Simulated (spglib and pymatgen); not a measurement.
KNd(CO₃)₂: a form to analyse

An unreduced description of a crystal follows.

```cif
data_C8K4Nd4O24
_chemical_formula_sum 'C8 K4 Nd4 O24'
_space_group_name_H-M_alt 'P 1'
_space_group_IT_number 1
_cell_length_a 12.93566
_cell_length_b 14.47283
_cell_length_c 10.69131
_cell_angle_alpha 78.805
_cell_angle_beta 58.543
_cell_angle_gamma 26.647
loop_
_space_group_symop_operation_xyz
  'x, y, z'
loop_
_atom_site_label
_atom_site_type_symbol
_atom_site_fract_x
_atom_site_fract_y
_atom_site_fract_z
_atom_site_occupancy
C1 C 0.57776 0.74029 0.80366 1
C2 C 0.13166 0.18639 0.31806 1
C3 C 0.44286 0.37519 0.31806 1
C4 C 0.27236 0.29619 0.87246 1
C5 C 0.27036 0.79719 0.37346 1
C6 C 0.02556 0.79249 0.80366 1
C7 C 0.69236 0.87519 0.37346 1
C8 C 0.69436 0.37419 0.87246 1
K1 K 0.23696 0.31899 0.31106 1
K2 K 0.87576 0.70439 0.78686 1
K3 K 0.28536 0.79479 0.78686 1
K4 K 0.82736 0.22859 0.31106 1
Nd1 Nd 0.00236 0.81569 0.31606 1
Nd2 Nd 0.57616 0.74189 0.31606 1
Nd3 Nd 0.00906 0.30899 0.81416 1
Nd4 Nd 0.57326 0.24479 0.81416 1
O1 O 0.57656 0.35569 0.19686 1
O2 O 0.00306 0.68169 0.18896 1
O3 O 0.81346 0.50459 0.67486 1
O4 O 0.53626 0.41509 0.92236 1
O5 O 0.46876 0.96349 0.19686 1
O6 O 0.38556 0.93249 0.79896 1
O7 O 0.22366 0.34939 0.00736 1
O8 O 0.04976 0.12969 0.70316 1
O9 O 0.56306 0.62169 0.18896 1
O10 O 0.54236 0.77569 0.93706 1
O11 O 0.48226 0.59079 0.00736 1
O12 O 0.20366 0.85939 0.51736 1
O13 O 0.60416 0.85249 0.42596 1
O14 O 0.62236 0.19569 0.33526 1
O15 O 0.47736 0.20209 0.70316 1
O16 O 0.79416 0.02389 0.93706 1
O17 O 0.04746 0.77059 0.67486 1
O18 O 0.11976 0.58409 0.42526 1
O19 O 0.01196 0.19189 0.42526 1
O20 O 0.91776 0.40029 0.33526 1
O21 O 0.22716 0.59089 0.79896 1
O22 O 0.03176 0.92489 0.42596 1
O23 O 0.46226 0.10079 0.51736 1
O24 O 0.09626 0.35509 0.92236 1
```

Q: What is the symmetry of this crystal? Give space group, standard cell and sites.

A: Orthorhombic, point group mm2, Pearson symbol oP40; the primitive cell holds 40 atoms. Sites, in one of the equivalent choices of origin:

Space group Pmn2₁ (No. 31); a = 9.755 Å, b = 6.491 Å, c = 8.495 Å, α = β = γ = 90.00°

```
atom  site  symmetry       x       y       z
----  ----  --------  ------  ------  ------
K       4b         1  0.2621  0.5452  0.1875
Nd      2a       m..  0.5000  0.0321  0.4527
Nd      2a       m..  0.0000  0.0369  0.4546
C       4b         1  0.2505  0.0390  0.2615
C       2a       m..  0.5000  0.4739  0.4422
C       2a       m..  0.0000  0.5944  0.4566
O       2a       m..  0.0000  0.3977  0.4738
O       2a       m..  0.5000  0.3670  0.3134
O       2a       m..  0.0000  0.3292  0.9375
O       4b         1  0.1333  0.0300  0.1942
O       4b         1  0.1386  0.0362  0.7031
O       4b         1  0.2550  0.1207  0.4009
O       4b         1  0.1142  0.6961  0.4496
O       2a       m..  0.0000  0.6241  0.0756
```

Structure: Materials Project mp-557940, relaxed with DFT. By spglib and pymatgen, symprec 0.01 Å.
